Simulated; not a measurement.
Job for the program: R-r2SCAN/def2-TZVPP on CH5AsBF (SMILES CB(F)[AsH2]), a point of a torsion scan.

Input for the program:
```yaml
crystal:
  periodic: [false, false, false]
  atoms:
    - {symbol: C, position_ang: [-1.11738228, 0.36899632, -0.23794401]}
    - {symbol: B, position_ang: [-0.10139353, -0.58197743, 0.50464044]}
    - {symbol: F, position_ang: [-0.47526848, -1.10849429, 1.66412812]}
    - {symbol: As, position_ang: [1.78816134, -0.98436711, -0.11306923]}
    - {symbol: H, position_ang: [-1.32150063, 0.01550798, -1.24911960]}
    - {symbol: H, position_ang: [-2.06752670, 0.47289906, 0.28139934]}
    - {symbol: H, position_ang: [-0.68583973, 1.36515821, -0.35230851]}
    - {symbol: H, position_ang: [1.41731190, -1.01547070, -1.56795302]}
    - {symbol: H, position_ang: [1.57533660, -2.46541427, -0.01795544]}
basis:
  gaussian:
    orbitals: def2-TZVPP
hamiltonian:
  xc: {name: r2SCAN}
scf: {lower_state_search: off}
```

What total energy does the run end on?

-2401.7183 hartree.

How many basis functions does it have, and what does it roughly cost on one machine?

211 functions; about 6 core-seconds (a rough figure).
